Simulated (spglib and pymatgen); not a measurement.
Yb2FeS4: a form to analyse

```
Yb2FeS4
1.0
    0.00000     5.45286     5.45286
    5.45286     0.00000     5.45286
    5.45286     5.45286     0.00000
Yb Fe S
4 2 8
Direct
  0.62500   0.12500   0.12500
  0.12500   0.12500   0.62500
  0.12500   0.62500   0.12500
  0.12500   0.12500   0.12500
  0.75000   0.75000   0.75000
  0.50000   0.50000   0.50000
  0.38152   0.38152   0.38152
  0.39456   0.86848   0.86848
  0.38152   0.38152   0.85544
  0.86848   0.39456   0.86848
  0.85544   0.38152   0.38152
  0.86848   0.86848   0.86848
  0.38152   0.85544   0.38152
  0.86848   0.86848   0.39456
```

**Question.** Compute the reciprocal basis b1, b2, b3 (a_i·b_j = 2π δ_ij).

**Answer.** rows in 1/Å:
```
-0.5761   0.5761   0.5761
 0.5761  -0.5761   0.5761
 0.5761   0.5761  -0.5761
```

Zone volume 0.7650 Å⁻³.

**Question.** How many irreducible k-points remain of a Γ-centred 8×8×8 mesh, with time reversal?

**Answer.** 29 of 512.

The structure is the DFT-relaxed one (GGA, GGA+U or r2SCAN) of Materials Project entry mp-5643. Analysis: spglib and pymatgen, 0.01 Å.
